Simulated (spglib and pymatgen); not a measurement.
Space group P4/mmm (No. 123); a = 4.0934 Å, b = 4.0934 Å, c = 8.1764 Å, α = 90.00°, β = 90.00°, γ = 90.00°

```
atom  site  symmetry       x       y       z
----  ----  --------  ------  ------  ------
Bi      1a     4/mmm  0.0000  0.0000  0.0000
Pd      1c     4/mmm  0.5000  0.5000  0.0000
Pd      1d     4/mmm  0.5000  0.5000  0.5000
Pd      4i      2mm.  0.0000  0.5000  0.2506
Pb      1b     4/mmm  0.0000  0.0000  0.5000
```

In the conventional cell, repeated periodically, the Pd atom at (0.0000, 0.5000, 0.2506) of the first cell is removed; no atom relaxes.

Q: What space group results, and how do the sites split?

A: Orthorhombic, point group mm2 (order 4, from 16), Pearson symbol oP7. Geometry alone; nothing is said of energy. Sites in one of the equivalent settings:

Space group Pmm2 (No. 25); a = b = 4.093 Å, c = 8.176 Å, α = β = γ = 90.00°

| atom | site | symmetry | x | y | z |
|---|---|---|---|---|---|
| Bi | 1a | mm2 | 0.0000 | 0.0000 | 0.0000 |
| Pd | 1d | mm2 | 0.5000 | 0.5000 | 0.0000 |
| Pd | 1d | mm2 | 0.5000 | 0.5000 | 0.5000 |
| Pd | 1c | mm2 | 0.5000 | 0.0000 | 0.2506 |
| Pd | 1c | mm2 | 0.5000 | 0.0000 | 0.7494 |
| Pd | 1b | mm2 | 0.0000 | 0.5000 | 0.7494 |
| Pb | 1a | mm2 | 0.0000 | 0.0000 | 0.5000 |

Structure: Materials Project mp-1227313, relaxed with DFT. Worked out with spglib and pymatgen to 0.01 Å.
